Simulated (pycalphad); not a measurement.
CALPHAD calculation (pycalphad, COST 507 light-alloy database (1999)), 1 atm. These are 1990s assessments: newer ones move some temperatures and phases. Phase fractions are per mole of atoms.

Task: Compare equilibrium and Scheil-Gulliver solidification of Ti-23.2Mn (at.%).

Result: Both start at the liquidus, 1634 K. In full equilibrium the last liquid goes at 1504 K (range 130 K), and at 1475 K the alloy holds BCC_A2. With no diffusion in the solid (Scheil-Gulliver, steps of 4 K) the liquid lasts to an invariant point at 1456 K (range 178 K), where the last 0.23 of it freezes; the solid then holds BCC_A2 0.91, BETA_TIMN 0.09.

```json
[
 {"last step ahead of the change, T (K)": "1634", "liquid left there": "1.00", "liquid composition there (at.%)": "23.2 Mn", "solids forming below it": "BCC_A2"},
 {"last step ahead of the change, T (K)": "1456", "liquid left there": "0.23", "liquid composition there (at.%)": "38.0 Mn", "solids forming below it": "BCC_A2 + BETA_TIMN"}
]
```
Solids once formed stay as they are in this model, so peritectic reactions do not proceed; the changes are located to one step.

BCC_A2 is bcc.
